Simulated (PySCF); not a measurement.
Gas-phase reaction: 4 SnCl3 + 3 F → SnF3 + 3 SnCl4

Computed with PySCF and rigid-rotor harmonic-oscillator thermochemistry at 1 bar. † marks an energy on the PBE0/def2-TZVP geometry and frequencies. MP2 freezes the core. Open shells (unrestricted): SnCl3 (multiplicity 2), F (multiplicity 2, electronic degeneracy 6), SnF3 (multiplicity 2); the rest are closed-shell singlets. Spin-orbit splitting is ignored; it lowers the true energy and changes the entropy of F. B3LYP is the form with VWN-RPA correlation. Sn: scalar-relativistic def2 core potential, no spin-orbit coupling. SnCl3, SnF3: computed as isolated molecules; such fragments, hydroxides, amides, oligomers or adducts are transient or little studied in the gas. MP2 isn't extrapolated to the basis-set limit; its ΔH°(298 K) is -1358.6 kJ in def2-SVP and -1431.1 kJ in def2-TZVPP. The harmonic model lacks anharmonicity and excited electronic states, which grow with temperature; levels with a mode under 35 cm⁻¹ are left out. Soft modes under 120 cm⁻¹ make the harmonic entropy rough for SnCl3, SnCl4.

| level | ΔE electronic, kJ | ΔH°(298 K), kJ | ΔS°(298 K), J/K | ΔG°(2500 K), kJ |
|---|---|---|---|---|
| B3LYP/def2-TZVP† | -1256 | -1245 | -467 | -96 |
| BLYP/def2-TZVP† | -1258 | -1247 | -467 | -97 |
| M06-2X/def2-TZVP† | -1335 | -1324 | -467 | -174 |
| MP2/def2-TZVPP† | -1442 | -1431 | -467 | -281 |
| PBE0/def2-SVP† | -1230 | -1220 | -467 | -70 |
| r2SCAN/def2-TZVP† | -1310 | -1300 | -467 | -150 |
ΔH° is lowest at MP2/def2-TZVPP† and highest at PBE0/def2-SVP†. No reference value is set beside these.
